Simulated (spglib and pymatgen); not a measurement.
Simulated powder pattern, Cu Kα1, λ = 1.54056 Å (kinematic, ideal powder, no thermal factors, no anomalous dispersion; the 14 strongest lines at most, above 1 %, up to 2θ = 90°):

```tsv
2θ (°)	I/Imax (%)
23.44	6.2
28.99	100
34.00	16
41.21	36
41.71	9.8
51.17	20
54.45	25
57.80	14
67.70	17
73.43	6.7
75.10	5.9
76.48	4.0
85.06	6.8
87.85	8.5
```

Task: To which candidate does the pattern belong?
A) BaGaSnH, P3m1 (No. 156), a = b = 4.6093 Å, c = 5.3981 Å, α = β = 90.00°, γ = 120.00°
B) CaGaGeH, P3m1 (No. 156), a = b = 4.1529 Å, c = 4.7988 Å, α = β = 90.00°, γ = 120.00°
C) BaGaGeH, P3m1 (No. 156), a = b = 4.3780 Å, c = 5.2696 Å, α = β = 90.00°, γ = 120.00°
D) SrGaGeH, P3m1 (No. 156), a = b = 4.2140 Å, c = 4.9867 Å, α = β = 90.00°, γ = 120.00°

Result: C, BaGaGeH, P3m1 (No. 156), a = b = 4.3780 Å, c = 5.2696 Å, α = β = 90.00°, γ = 120.00°

Other candidates: BaGaSnH, DFT-relaxed, Materials Project mp-1018094; CaGaGeH, DFT-relaxed, Materials Project mp-1018093; SrGaGeH, DFT-relaxed, Materials Project mp-978847.

Structure: Materials Project mp-1018095, relaxed with DFT. By spglib and pymatgen, symprec 0.01 Å.
